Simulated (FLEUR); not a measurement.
# 1 ML Cr on W(001), 3 substrate layers: which magnetic order is lowest, part 3 of 3

Wanted: the moments of 1 ML Cr on W(001), 3 substrate layers and the energy of each order that was tried.

FLEUR MaX-R8.1; PBE; all-electron FLAPW film, Dirac cores, scalar-relativistic bands.

So far, largest spin moment in the muffin-tin sphere (μB): step 2 (run 1 (ferro +)) 2.41; step 3 (start 2: antiferro q=(1/2,1/2,0) +-) 1.67.

## Step 6: Spin–orbit coupling, moments along z

Level of this step: PBE; all-electron FLAPW film, Dirac cores, scalar-relativistic bands with spin-orbit coupling (FLEUR).

Spin–orbit coupling ties the spins to the lattice and lets orbital moments form.

A new self-consistent run of the start ferro +, with the moments along z.

Input file inp.xml:

```
<?xml version="1.0" encoding="UTF-8" standalone="no"?>
<fleurInput fleurInputVersion="0.39">
   <comment>
      CrW3
   </comment>
   <calculationSetup>
      <cutoffs Kmax="3.6" Gmax="10.8" GmaxXC="10.8" numbands="136"/>
      <scfLoop itmax="140" minDistance="0.00002" maxIterBroyd="15" imix="Anderson" alpha="0.03" precondParam="0.0" spinf="2.0" sdNocoIR="T"/>
      <coreElectrons ctail="T" frcor="F" kcrel="0" coretail_lmax="0"/>
      <xcFunctional name="pbe" relativisticCorrections="F"/>
      <magnetism jspins="2"/>
      <soc l_soc="T" theta="0.0" phi="0.0" spav="F"/>
      <expertModes spex="0" secvar="F"/>
      <geometryOptimization l_f="F" forcealpha="1.0" forcemix="BFGS" epsdisp="0.00001" epsforce="0.00001"/>
      <ldaU l_linMix="F" mixParam="0.05" spinf="1.0"/>
   </calculationSetup>
   <cell>
      <bzIntegration valenceElectrons="56.0" mode="hist" fermiSmearingEnergy="0.00183747">
         <kPointListSelection listName="default-1"/>
         <xi:include xmlns:xi="http://www.w3.org/2001/XInclude" href="kpts.xml"> </xi:include>
      </bzIntegration>
      <xi:include xmlns:xi="http://www.w3.org/2001/XInclude" href="sym.xml"> </xi:include>
      <filmLattice scale="1.0" dVac="14.06" dTilda="16.56">
         <bravaisMatrixFilm>
            <row-1>    5.9803973692603734     0.0000000000000000</row-1>
            <row-2>    0.0000000000000000     5.9803973692603734</row-2>
         </bravaisMatrixFilm>
         <vacuumEnergyParameters vacuum="1" spinUp="-.25" spinDown="-.25"/>
         <vacuumEnergyParameters vacuum="2" spinUp="-.25" spinDown="-.25"/>
      </filmLattice>
   </cell>
   <atomSpecies>
      <species name="Tungsten (W)" element="W" atomicNumber="74">
         <mtSphere radius="2.35" gridPoints="777" logIncrement="0.017"/>
         <atomicCutoffs lmax="8" lnonsphr="6"/>
         <electronConfig flipSpins="F">
            <coreConfig>(1s1/2) (2s1/2) (2p1/2) (2p3/2) (3s1/2) (3p1/2) (3p3/2) (4s1/2) (3d3/2) (3d5/2) (4p1/2) (4p3/2) (4d3/2) (4d5/2) (4f5/2) (4f7/2)</coreConfig>
            <valenceConfig>(5s1/2) (5p1/2) (5p3/2) (6s1/2) (5d3/2) (5d5/2)</valenceConfig>
            <stateOccupation state="(5d3/2)" spinUp="0.800000" spinDown="0.800000"/>
            <stateOccupation state="(5d5/2)" spinUp="1.200000" spinDown="1.200000"/>
         </electronConfig>
         <energyParameters s="6" p="6" d="5" f="5"/>
         <lo type="SCLO" l="0" n="5" eDeriv="0"/>
         <lo type="SCLO" l="1" n="5" eDeriv="0"/>
      </species>
      <species name="Chromium (3.500" element="Cr" atomicNumber="24">
         <mtSphere radius="2.35" gridPoints="777" logIncrement="0.016"/>
         <atomicCutoffs lmax="8" lnonsphr="6"/>
         <electronConfig flipSpins="F">
            <coreConfig>(1s1/2) (2s1/2) (2p1/2) (2p3/2)</coreConfig>
            <valenceConfig>(3s1/2) (3p1/2) (3p3/2) (4s1/2) (3d3/2) (3d5/2)</valenceConfig>
            <stateOccupation state="(4s1/2)" spinUp="0.5" spinDown="0.5"/>
            <stateOccupation state="(3d3/2)" spinUp="1.25" spinDown="0.75"/>
            <stateOccupation state="(3d5/2)" spinUp="3.0" spinDown="0.0"/>
         </electronConfig>
         <energyParameters s="4" p="4" d="3" f="4"/>
         <lo type="SCLO" l="0" n="3" eDeriv="0"/>
         <lo type="SCLO" l="1" n="3" eDeriv="0"/>
      </species>
   </atomSpecies>
   <atomGroups>
      <atomGroup species="Tungsten (W)">
         <filmPos label="                   1">.0000000000 .0000000000 -4.2783482628</filmPos>
         <force calculate="T" relaxXYZ="TTT"/>
      </atomGroup>
      <atomGroup species="Tungsten (W)">
         <filmPos label="                   2">1.000/2.000 1.000/2.000 -1.2881198575</filmPos>
         <force calculate="T" relaxXYZ="TTT"/>
      </atomGroup>
      <atomGroup species="Tungsten (W)">
         <filmPos label="                   3">.0000000000 .0000000000 1.7020732216</filmPos>
         <force calculate="T" relaxXYZ="TTT"/>
      </atomGroup>
      <atomGroup species="Chromium (3.500">
         <filmPos label="                   4">1.000/2.000 1.000/2.000 4.2783482628</filmPos>
         <force calculate="T" relaxXYZ="TTT"/>
      </atomGroup>
   </atomGroups>
   <output dos="F" band="F" slice="F">
      <bandDOS minEnergy="-.5*Htr" maxEnergy="0.5*Htr" sigma="0.015" storeEVData="T"/>
      <plotting iplot="0" polar="F">
         <plot TwoD="T" vec1="  1.0  0.0  0.0" vec2="  0.0  1.0  0.0" vec3="  0.0  0.0  1.0" zero="  0.0  0.0 -0.5" file="plot"/>
      </plotting>
      <moessbauerParams electricFieldGradient="F" isomerShift="F" coreHyperfine="F" valenceHyperfine="F"/>
   </output>
</fleurInput>
```

Input file crystal.txt:

```
CrW3
&input film=T cartesian=F /
3.16469000000  0.00000000000  0.00000000000
0.00000000000  3.16469000000  0.00000000000
0.00000000000  0.00000000000  1.00000000000
1.8897261246
1.0 1.0 1.0

4
74 0.00000000000  0.00000000000  -4.27834826283
74 0.50000000000  0.50000000000  -1.28811985750
74 0.00000000000  0.00000000000  1.70207322155
24 0.50000000000  0.50000000000  4.27834826283 : 3.500

&soc 0.0000000 0.0000000 /
&kpt div1=12 div2=12 div3=1 gamma=T /
```

On the command line:

```
OMP_NUM_THREADS=1 inpgen -f crystal.txt > inpgen.log  # inp.xml is then edited as shown
OMP_NUM_THREADS=1 mpirun -n 4 fleur_MPI > fleur.log
```

What it wrote:

```text
[banner, memory and clock lines left out]
Welcome to FLEUR        (www.flapw.de)
      MaX-Release 8.1          (www.max-centre.eu)

 ========== k-point set info ==========
 Selected k-point list: default-1
 k-point list type: mesh
 0 x 0 x 0
 Number of k points: 40

 [... set-up left out ...]
 Iteration:     1   Distance:      44.16701393 me/bohr^3
 Iteration:     2   Distance:      18.53731371 me/bohr^3
 Iteration:     3   Distance:      26.58982528 me/bohr^3
 Iteration:     4   Distance:      12.34209073 me/bohr^3
 Iteration:     5   Distance:      15.43432725 me/bohr^3
 Iteration:     6   Distance:       8.98847767 me/bohr^3
 Iteration:     7   Distance:       5.32709277 me/bohr^3
 Iteration:     8   Distance:       4.61708574 me/bohr^3
 Iteration:     9   Distance:       2.59925556 me/bohr^3
 Iteration:    10   Distance:       3.98036876 me/bohr^3
[... 33 iterations left out ...]
 Iteration:    44   Distance:       0.00033237 me/bohr^3
 Iteration:    45   Distance:       0.00034767 me/bohr^3
 Iteration:    46   Distance:       0.00017902 me/bohr^3
 Iteration:    47   Distance:       0.00014829 me/bohr^3
 Iteration:    48   Distance:       0.00019139 me/bohr^3
 Iteration:    49   Distance:       0.00010911 me/bohr^3
 Iteration:    50   Distance:       0.00004055 me/bohr^3
 Iteration:    51   Distance:       0.00004677 me/bohr^3
 Iteration:    52   Distance:       0.00003909 me/bohr^3
 Iteration:    53   Distance:       0.00001135 me/bohr^3

 ********************************************************************
 Run finished successfully
 Stop message:
   all done
 ********************************************************************

--- out.xml (last complete iteration) ---
<iteration numberForCurrentRun="   53" overallNumber="   53">
         [... left out ...]
         <bandgap value="0.0000000000" units="eV"/>
         <sumValenceSingleParticleEnergies value="-66.4069369028" units="Htr"/>
         <FermiEnergy value="-0.1421307945" units="Htr"/>
         [... left out ...]
         <magneticMomentsInMTSpheres units="muBohr">
            <globalMagMoment atomType="1" vec="0.00000   0.00000  -0.13736"/>
            <globalMagMoment atomType="2" vec="0.00000   0.00000   0.09188"/>
            <globalMagMoment atomType="3" vec="0.00000   0.00000  -0.40589"/>
            <globalMagMoment atomType="4" vec="0.00000   0.00000   2.44747"/>
         </magneticMomentsInMTSpheres>
         <orbitalMomentsInMTSpheres units="muBohr">
            <globalMagMoment atomType="1" vec="0.00000   0.00000   0.02900"/>
            <globalMagMoment atomType="2" vec="0.00000   0.00000   0.00456"/>
            <globalMagMoment atomType="3" vec="0.00000   0.00000   0.01777"/>
            <globalMagMoment atomType="4" vec="0.00000   0.00000  -0.02205"/>
         </orbitalMomentsInMTSpheres>
         [... left out ...]
         <totalEnergy value="   -49549.2302806611" units="Htr">
            <sumOfEigenvalues value="   -30434.4902837494">
               <coreElectrons value="-30368.0833468466"/>
               <valenceElectrons value="-66.4069369028"/>
            </sumOfEigenvalues>
         [... left out ...]
            <freeEnergy value="-49549.2317893564"/>
            <extrapolationTo0K value="-49549.2310350088"/>
         </totalEnergy>
         <densityConvergence units="me/bohr^3">
            <chargeDensity spin="1" distance="0.0000057610"/>
            <chargeDensity spin="2" distance="0.0000095512"/>
            <overallChargeDensity distance="0.0000109591"/>
            <spinDensity distance="0.0000113458"/>
         </densityConvergence>
      </iteration>
```

The job ended after 8.5 min (4 MPI ranks of Arm Neoverse V1, shared host; peak memory 0.58 GiB).

Spin moment in the muffin-tin sphere by atom:

| atom | spin moment in the muffin-tin sphere (μB) |
| --- | --- |
| W1 | -0.14 |
| W2 | 0.09 |
| W3 | -0.41 |
| Cr4 | 2.45 |

Numbers from this step:

```
free energy                                                       : -1348303.2844 eV
program's band gap on this mesh (in a metal only a level spacing) : 0 eV
magnetization                                                     : 2.015 μB
final state                                                       : ferromagnetic, with opposed induced moments
orbital moment along the spin                                     : -0.02205 μB
```

Orbital moment in the sphere, along the spin axis by atom:

| atom | orbital moment in the sphere, along the spin axis (μB) |
| --- | --- |
| W1 | 0.0290 |
| W2 | 0.0046 |
| W3 | 0.0178 |
| Cr4 | -0.0221 |

## Step 7: Outcome

```json
{
 "lowest state found": "ferromagnetic (typed ferro +)",
 "largest site spin moment": "2.41 μB",
 "next finished state": "antiferromagnetic, 246 meV a seeded atom higher",
 "energy gained by spin polarisation": "302 meV a seeded atom",
 "orbital moment on the atom of largest spin, along its spin (spin–orbit run)": "-0.0221 μB"
}
```

In words: The lowest state found is ferromagnetic, reached from the start ferro +, with moments up to 2.41 μB. The next finished state costs 246 meV a seeded atom. On the atom of largest spin the orbital moment is almost quenched. Only 3 starts were tried; other patterns of signs, canted and longer-period orders were not. Core electrons leak out of the spheres (0.034 e), which costs some accuracy. A substrate of 3 unrelaxed layers is a model; thickness and relaxation can move these numbers.

[Logs and program files are shortened in this print: banners, set-up blocks, solver, clock and traceback lines can be left out without a mark of their own.]

[Logs are printed without paths, hosts, clocks, repeated set-up lines and the standing remarks that a program may print on its own settings, such as how far it seeks lower states.]

[Hosts, paths, dates, database ids (printed as entryN), source tags and the programs' standing remarks are cut or masked in the printed files.]

[Where a cell is said to come from a database of computed structures, the database is the Materials Project.]
